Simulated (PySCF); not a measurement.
Gas-phase reaction: 2 Si + 3 F2 = 2 SiF3

Energies from PySCF (xtb for GFN2), thermal terms from the rigid-rotor harmonic-oscillator model, ideal gas at 1 bar. The comparison is the NASA 1993 polynomial table, which mixes measured and estimated data. After a fit of one offset per element over all species, the range-separated, M06-2X, PBE0/def2-QZVP and CCSD(T)/def2-TZVPP enthalpies, where run, lie to one side of the table for SiF3 (+99 kJ/mol): a fault of the table's entry, another state or a shared error of the levels is possible; this was not checked at source. † marks an energy on the PBE0/def2-TZVP geometry and frequencies; other levels use their own. MP2 and CCSD(T) freeze the core. 6-31G* has spherical d functions here. Open shells (unrestricted): Si (multiplicity 3), SiF3 (multiplicity 2); the rest are closed-shell singlets. GFN2 has no spin-polarisation term. Spin-orbit splitting is ignored; it lowers the true energy and changes the entropy of Si. B3LYP is the form with VWN-RPA correlation. For this reaction the table lies outside the span of B3LYP, CCSD(T), M06-2X, MP2, PBE0, r2SCAN, ωB97M-V, ωB97X-V in their largest bases here; which side is off was not settled. MP2 isn't extrapolated to the basis-set limit. CCSD(T) isn't extrapolated to the basis-set limit. The table's entry may be an old estimate for SiF3 (not checked at source).

```tsv
level	ΔH°(298 K), kJ
table	-3070.7
B3LYP/6-31G*	-2702.7
B3LYP/def2-TZVP†	-2832.7
CCSD(T)/def2-TZVPP†	___
GFN2-xTB	___
HF/def2-TZVP†	-2930.8
M06-2X/def2-TZVP†	-2976.8
MP2/def2-TZVPP†	___
PBE0/def2-QZVP†	___
PBE0/def2-SVP†	-2713.3
PBE0/def2-TZVP	-2848.5
```

Problem. Some entries are withheld; supply them.

Solution. 
- CCSD(T)/def2-TZVPP†, ΔH°(298 K), kJ: -2837.8
- GFN2-xTB, ΔH°(298 K), kJ: -2506.2
- MP2/def2-TZVPP†, ΔH°(298 K), kJ: -2983.8
- PBE0/def2-QZVP†, ΔH°(298 K), kJ: -2871.4
